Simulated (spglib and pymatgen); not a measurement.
Total pair distribution g(r) of the ideal crystal, all pairs weighted alike, broadened by a Gaussian of σ = 0.08 Å:

```tsv
r (Å)	g(r)
1.6	0.00
1.7	0.04
1.8	0.54
1.9	1.69
2.0	1.37
2.1	1.35
2.2	1.11
2.3	0.22
2.4	0.01
2.5	0.04
2.6	0.53
2.7	1.89
2.8	2.94
2.9	3.51
3.0	2.33
3.1	1.12
3.2	0.18
3.3	0.03
3.4	0.37
3.5	1.29
3.6	0.95
3.7	0.18
3.8	0.18
3.9	0.31
4.0	0.98
4.1	1.52
4.2	0.59
4.3	0.25
4.4	0.61
4.5	1.74
4.6	1.89
4.7	0.77
4.8	0.63
4.9	2.13
5.0	3.16
5.1	1.95
5.2	0.45
5.3	0.03
5.4	0.00
5.5	0.01
5.6	0.21
5.7	1.35
5.8	1.81
5.9	0.63
6.0	0.72
```

Problem. Which structure gives this pair distribution?
A. Ca2MnReO6, P2₁/c (No. 14), a = 5.4297 Å, b = 5.6100 Å, c = 9.3932 Å, α = γ = 90.00°, β = 124.69°
B. MnRe(PbO3)2, C2/m (No. 12), a = 18.0936 Å, b = 8.2788 Å, c = 5.7235 Å, α = γ = 90.00°, β = 108.31°
C. MnRe(PbO3)2, Fm-3m (No. 225), a = b = c = 8.1610 Å, α = β = γ = 90.00°

Solution. C, MnRe(PbO3)2, Fm-3m (No. 225), a = b = c = 8.1610 Å, α = β = γ = 90.00°

Other candidates: Ca2MnReO6, DFT-relaxed, Materials Project mp-1106155; MnRe(PbO3)2, DFT-relaxed, Materials Project mp-1193019.

The structure is the DFT-relaxed one (GGA, GGA+U or r2SCAN) of Materials Project entry mp-1084762. Analysis: spglib and pymatgen, 0.01 Å.
